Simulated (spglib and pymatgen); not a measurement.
LuInCo$_{4}$: cubic, a = 7.0137 Å, b = 7.0137 Å, c = 7.0137 Å, α = 90.00°, β = 90.00°, γ = 90.00°.

Q: Compute d for (3 -1 2) and (-1 -2 3) and their interplanar angle.

A: d(3 -1 2) = 1.874 Å, d(-1 -2 3) = 1.874 Å, angle between normals 69.1°; both lie in the zone [1 -11 -7].

Q: Give the spacings of the planes (-2 0 3) and (212) and the angle between them.

A: d(-2 0 3) = 1.945 Å, d(212) = 2.338 Å, angle between normals 79.3°; both lie in the zone [-3 10 -2].

Q: Compute d for (3 2 -2) and (122) and their interplanar angle.

A: d(3 2 -2) = 1.701 Å, d(122) = 2.338 Å, angle between normals 76.0°; both lie in the zone [2 -2 1].

The structure is the DFT-relaxed one (GGA, GGA+U or r2SCAN) of Materials Project entry mp-1025033. Analysis: spglib and pymatgen, 0.01 Å.
